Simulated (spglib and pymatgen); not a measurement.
**Er₈Ga₃Co in P6₃mc**

Space group P6₃mc (No. 186); a = b = 9.8449 Å, c = 6.8358 Å, α = β = 90.00°, γ = 120.00°

| atom | site | symmetry | x | y | z |
|---|---|---|---|---|---|
| Er | 2a | 3m. | 0.0000 | 0.0000 | 0.2701 |
| Er | 6c | .m. | 0.3462 | 0.1731 | 0.4909 |
| Er | 2b | 3m. | 0.6667 | 0.3333 | 0.1721 |
| Er | 6c | .m. | 0.0737 | 0.5369 | 0.2919 |
| Ga | 6c | .m. | 0.3274 | 0.1637 | 0.0415 |
| Co | 2b | 3m. | 0.3333 | 0.6667 | 0.0581 |

**Question.** Decompose the zone-centre vibrations into irreducible representations and say which are IR or Raman active.

**Answer.** Point group 6mm, 24 atoms in the primitive cell, 72 modes. Γ = 9A1 + 3A2 + 9B1 + 3B2 + 12E1 + 12E2. Acoustic: A1 + E1. IR active: 8A1 + 11E1. Raman active: 8A1 + 11E1 + 12E2. Silent: 3A2 + 9B1 + 3B2. (Labels as in phonopy's character tables, standard setting.)

The structure is the DFT-relaxed one (GGA, GGA+U or r2SCAN) of Materials Project entry mp-862995. Analysis: spglib and pymatgen, 0.01 Å.
